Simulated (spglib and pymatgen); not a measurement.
```cif
data_Br12Dy2Na6
_chemical_formula_sum 'Na6 Dy2 Br12'
_space_group_name_H-M_alt 'P21/c'
_space_group_IT_number 14
_space_group_name_Hall '-P 2ybc'
_cell_length_a 7.19172
_cell_length_b 7.67470
_cell_length_c 12.81112
_cell_angle_alpha 90.000
_cell_angle_beta 123.329
_cell_angle_gamma 90.000
loop_
_atom_site_label
_atom_site_type_symbol
_atom_site_symmetry_multiplicity
_atom_site_Wyckoff_symbol
_atom_site_fract_x
_atom_site_fract_y
_atom_site_fract_z
_atom_site_occupancy
Na1 Na 2 d 0.50000 0.00000 0.50000 1
Na2 Na 4 e 0.70688 0.08588 0.23762 1
Dy1 Dy 2 a 0.00000 0.00000 0.00000 1
Br1 Br 4 e 0.24712 0.30857 0.07949 1
Br2 Br 4 e 0.09687 0.93782 0.24099 1
Br3 Br 4 e 0.38373 0.82051 0.06518 1
```

Question: Decompose the zone-centre vibrations into irreducible representations and say which are IR or Raman active.

Answer: Point group 2/m, 20 atoms in the primitive cell, 60 modes. Γ = 12Ag + 12Bg + 18Au + 18Bu. Acoustic: Au + 2Bu. IR active: 17Au + 16Bu. Raman active: 12Ag + 12Bg. Silent: none. (Labels as in phonopy's character tables, standard setting.)

Question: Which tensor components does the point group allow?

Answer: 
- Point group = 2/m
- Centre of inversion = yes
- Chiral (Sohncke) group = no
- Spontaneous polarisation = forbidden
- Dielectric tensor = 4 independent; non-zero ε11, ε22, ε33, ε13
- Piezoelectric tensor = all zero
- Elastic tensor = 13 independent; non-zero C11, C12, C13, C15, C22, C23, C25, C33, C35, C44, C46, C55, C66

(Cartesian frame: b along y, a along x; Voigt indices.)

Structure: Materials Project mp-1210536, relaxed with DFT. By spglib and pymatgen, symprec 0.01 Å.
